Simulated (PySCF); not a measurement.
Gas-phase reaction: 6 H2SiNH + 3 NH2 = Si2N + 4 SiH2(NH2)2

Method: PySCF energies plus ideal-gas RRHO corrections (1 bar). † marks an energy on the PBE0/def2-TZVP geometry and frequencies; other levels use their own. 6-31G* has spherical d functions here. Open shells (unrestricted): NH2 (multiplicity 2), Si2N (multiplicity 2); the rest are closed-shell singlets. Spin-orbit splitting is ignored; it lowers the true energy and changes the entropy of Si2N. B3LYP is the form with VWN-RPA correlation. H2SiNH, SiH2(NH2)2: computed as isolated molecules; such fragments, hydroxides, amides, oligomers or adducts are transient or little studied in the gas.

```tsv
level	ΔH°(298 K), kJ
B3LYP/6-31G*	?
M06-2X/def2-TZVP†	-1856
PBE0/def2-SVP†	-1792
LDA/def2-TZVP†	?
ωB97M-V/def2-TZVP†	?
ωB97X-V/def2-TZVP†	-1785
```

Question: Complete the blanks.

Answer: 
- B3LYP/6-31G*, ΔH°(298 K), kJ: -1668
- LDA/def2-TZVP†, ΔH°(298 K), kJ: -1962
- ωB97M-V/def2-TZVP†, ΔH°(298 K), kJ: -1791
